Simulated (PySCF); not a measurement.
C2H6As, SMILES C[As]C, multiplicity 2. The structure is a stationary point at B3LYP-D3(BJ)/def2-SVP. The isomer is the one that the SMILES or the coordinates give; other isomers of the formula were not compared.

Q: Give the equilibrium geometry at B3LYP-D3(BJ)/def2-SVP (PySCF confirms it by a frequency run) as a Z-matrix, and its point group. (An estimate is asked for; the answer gives what the named calculation found.)

A: point group C2v.
```
As
C 1 1.9844
H 2 1.0996 1 109.87
H 2 1.1021 3 108.94 1 121.00
H 2 1.1021 3 108.94 4 118.00
C 1 1.9844 2 95.67 3 180.00
H 6 1.0996 1 109.87 2 180.00
H 6 1.1021 7 108.94 1 -121.00
H 6 1.1021 7 108.94 8 -118.00
```
Charge 0, spin multiplicity 2.
